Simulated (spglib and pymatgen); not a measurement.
Space group Cmcm (No. 63); a = 4.013 Å, b = 10.039 Å, c = 6.830 Å, α = β = γ = 90.00°

```tsv
atom	site	symmetry	x	y	z
Er	4c	m2m	0.0000	0.0606	0.7500
Al	8f	m..	0.0000	0.6578	0.0546
Ni	4c	m2m	0.0000	0.2156	0.2500
```

All Er atoms are moved by 0.15 Å along [001], the rest is kept.

Q: Give the symmetry of the changed crystal and its independent sites.

A: Orthorhombic, point group mm2 (order 4, from 8), Pearson symbol oS16. Geometry alone; nothing is said of energy. Sites in one of the equivalent settings:

Space group Cmc2₁ (No. 36); a = 4.013 Å, b = 10.039 Å, c = 6.830 Å, α = β = γ = 90.00°

| atom | site | symmetry | x | y | z |
|---|---|---|---|---|---|
| Er | 4a | m.. | 0.0000 | 0.0606 | 0.7720 |
| Al | 4a | m.. | 0.0000 | 0.6578 | 0.4454 |
| Al | 4a | m.. | 0.0000 | 0.6578 | 0.0546 |
| Ni | 4a | m.. | 0.0000 | 0.2156 | 0.2500 |

The structure is the DFT-relaxed one (GGA, GGA+U or r2SCAN) of Materials Project entry mp-31182. By spglib and pymatgen, symprec 0.01 Å.
